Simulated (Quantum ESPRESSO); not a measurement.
# Electric field gradients in RbHgF3 (changed cell)

```
HgRbF3
1.0
    4.59471     0.00000     0.00000
    0.00000     4.59471     0.00000
    0.00000     0.00000     4.45824
Rb Hg F
1 1 3
Direct
  0.00000   0.00000   0.00000
  0.50000   0.50000   0.50000
  0.50000   0.00000   0.50000
  0.00000   0.50000   0.50000
  0.50000   0.50000   0.00000
```
The cell was made here from a computed Materials Project entry: strained by -2 % along the cube axis and by +1 % across it, atoms relaxed (PBE without dispersion, pw.x of a modified build of Quantum ESPRESSO, symmetry kept). The parent is RbHgF3 in Pm-3m; whether this form has been observed was not checked. Stability against distortions was not tested.

Convention: |Vzz| is the largest principal value, η_Q = (Vxx − Vyy)/Vzz, |C_Q| = |eQVzz/h|. Cores are frozen. Against all-electron runs on small test molecules, this scheme's |Vzz| missed by −6 to +4 % (−29 % in KF) on F. Rb, Hg had no test against all-electron runs. Spin–orbit coupling is left out, a limit on Hg.

Quadrupole moments taken as inputs (sizes, barn, from the tables of PySCF and pymatgen): ⁸⁵Rb 0.276, ²⁰¹Hg 0.387.

Task: What do the calculations give at each independent site (field gradients by the PAW reconstruction of the field gradient on a scalar-relativistic PBE ground state (Quantum ESPRESSO, JTH datasets), 22.5 Ha, k-mesh 5×5×5 through Γ)?

Result: 
```
site             site symmetry  Vzz (10²¹ V/m²)   η_Q   ∣C_Q∣ (MHz)
---------------  -------------  ---------------  ----  ------------
Rb (atom 1)              4/mmm            -0.20  0.00   1.36 (⁸⁵Rb)
Hg (atom 2)              4/mmm            -5.58  0.00  52.2 (²⁰¹Hg)
F1 (atoms 3, 4)            mmm            12.07  0.01             –
F2 (atom 5)              4/mmm            13.70  0.00             –
```
